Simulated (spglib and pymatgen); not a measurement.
Simulated powder pattern, Co Kα, λ = 1.79026 Å (kinematic, ideal powder, no thermal factors, no anomalous dispersion; the 14 strongest lines at most, above 1 %, up to 2θ = 90°):

| 2θ (°) | I/Imax (%) |
|---|---|
| 19.61 | 21 |
| 38.18 | 14 |
| 39.18 | 100 |
| 39.83 | 15 |
| 48.21 | 36 |
| 52.53 | 6.4 |
| 53.04 | 14 |
| 56.35 | 6.7 |
| 63.10 | 6.4 |
| 64.25 | 15 |
| 70.56 | 12 |
| 71.87 | 13 |
| 83.80 | 23 |
| 84.21 | 7.2 |

To which candidate does the pattern belong?
(A) SrAg3Pd2, P6/mmm (No. 191), a = b = 5.5486 Å, c = 4.5562 Å, α = β = 90.00°, γ = 120.00°
(B) Sr(SiAg)2, I4/mmm (No. 139), a = b = 4.3835 Å, c = 10.5125 Å, α = β = γ = 90.00°
(C) Sr(AgSn)2, I4/mmm (No. 139), a = b = 4.7101 Å, c = 11.6062 Å, α = β = γ = 90.00°
(D) SrSi3Au, I4mm (No. 107), a = b = 4.4276 Å, c = 9.9097 Å, α = β = γ = 90.00°

B, Sr(SiAg)2, I4/mmm (No. 139), a = b = 4.3835 Å, c = 10.5125 Å, α = β = γ = 90.00°

Other candidates: Sr(AgSn)2, DFT-relaxed, Materials Project mp-7366; SrAg3Pd2, DFT-relaxed, Materials Project mp-1218349; SrSi3Au, DFT-relaxed, Materials Project mp-1067925.

Structure: Materials Project mp-7880, relaxed with DFT. Worked out with spglib and pymatgen to 0.01 Å.
